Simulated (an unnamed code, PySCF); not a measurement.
Spin states of F2Mo (SMILES [F][Mo][F]), each relaxed with B3LYP-D3(BJ)/def2-TZVP.
State 1 (charge 0, multiplicity 5):
```xyz
3

Mo     0.370     0.238     0.155
F     -0.414     1.195    -1.263
F      0.011    -1.385     1.038
```
State 2 (charge 0, multiplicity 1):
```xyz
3

Mo     0.264     0.176     0.105
F     -0.363     1.234    -1.246
F      0.066    -1.362     1.070
```

| level | energy of the multiplicity-1 state less that of the multiplicity-5 state (kJ/mol) | cost |
|---|---|---|
| SVWN5/def2-TZVPP | 155.9 | ×0.6 |
| PBE/def2-TZVPP | 183.6 | ×1 |
| PBE-D3(BJ)/def2-TZVPP | 183.6 | ×1 |
| PBE-D4/def2-TZVPP | 183.6 | ×1 |
| BLYP/def2-TZVPP | 143.8 | ×1 |
| BLYP-D3(BJ)/def2-TZVPP | 143.8 | ×1 |
| BLYP-D4/def2-TZVPP | 143.8 | ×1 |
| r2SCAN/def2-TZVPP | 232.7 | ×2 |
| r2SCAN-D3(BJ)/def2-TZVPP | 232.7 | ×2 |
| r2SCAN-D4/def2-TZVPP | 232.7 | ×2 |
| B97M-V/def2-TZVPP | 183.2 | ×4 |
| r2SCANh/def2-TZVPP | 241.4 | ×1 |
| B3LYP/def2-TZVPP | 167.4 | ×0.8 |
| B3LYP-D3(BJ)/def2-TZVPP | 167.4 | ×0.8 |
| B3LYP-D4/def2-TZVPP | 167.4 | ×0.8 |
| PBE0/def2-TZVPP | 215.9 | ×0.8 |
| PBE0-D3(BJ)/def2-TZVPP | 215.9 | ×0.8 |
| PBE0-D4/def2-TZVPP | 215.9 | ×0.8 |
| BHLYP/def2-TZVPP | 197.5 | ×0.6 |
| BHLYP-D3(BJ)/def2-TZVPP | 197.5 | ×0.6 |
| BHLYP-D4/def2-TZVPP | 197.5 | ×0.6 |
| CAM-B3LYP/def2-TZVPP | 173.3 | ×0.7 |
| CAM-B3LYP-D3(BJ)/def2-TZVPP | 173.3 | ×0.7 |
| CAM-B3LYP-D4/def2-TZVPP | 173.3 | ×0.7 |
| wB97X-V/def2-TZVPP | 158.9 | ×3 |
| wB97M-V/def2-TZVPP | 163.0 | ×3 |
| B2PLYP/def2-TZVPP | 174.0 | ×0.9 |
| B2PLYP-D3(BJ)/def2-TZVPP | 174.0 | ×0.9 |
| B2PLYP-D4/def2-TZVPP | 174.0 | ×0.9 |
| CCSD/def2-SVP | 207.5 | - |
| CCSD/def2-TZVPP | 203.7 | - |
| CCSD(T)/def2-SVP | 184.9 | ×4 |
| CCSD(T)/def2-TZVPP | 178.3 | ×10 |
| CCSD(T)/CBS(def2-SVP, def2-TZVPP) | 176.6 | ×20 |

The rows run from 143.8 (BLYP-D4/def2-TZVPP) to 241.4 kJ/mol (r2SCANh/def2-TZVPP). From def2-SVP to def2-TZVPP CCSD(T) changes by -6.7. The dispersion term adds 0.0 in PBE-D3(BJ), 0.0 in PBE-D4, 0.0 in BLYP-D3(BJ). The 13 functionals in def2-TZVPP without D3 or D4 span 97.6, from BLYP to r2SCANh.

Singlets are restricted, other states unrestricted; no spin–orbit coupling, no relativity up to Kr; see below for the cores. The largest T1 diagnostic is 0.027.

Correlated levels freeze the inner cores; with def2 sets outer-core shells near the valence are correlated too. CBS(a, b) extrapolates the correlation energy as X⁻³ and adds the Hartree–Fock energy of set b.

Doubts at one or more of the structures used: a restricted determinant that unrestricted orbitals would lower (B2PLYP/def2-TZVPP, B2PLYP-D3(BJ)/def2-TZVPP, B2PLYP-D4/def2-TZVPP, CCSD/def2-SVP, CCSD/def2-TZVPP, CCSD(T)/def2-SVP, CCSD(T)/def2-TZVPP, CCSD(T)/CBS(def2-SVP, def2-TZVPP)).

Run with the unnamed code (Gaussian orbitals); PySCF for the dispersion terms. Values without a source in brackets are computed. In def2 rows elements past Kr take small-core potentials, without spin–orbit coupling.

Costs are rough ratios of core time to PBE/def2-TZVPP (about 13 s over the structures, on one shared machine); a dash marks a level with no comparable run of its own.

The unnamed code is a program for electronic structure.
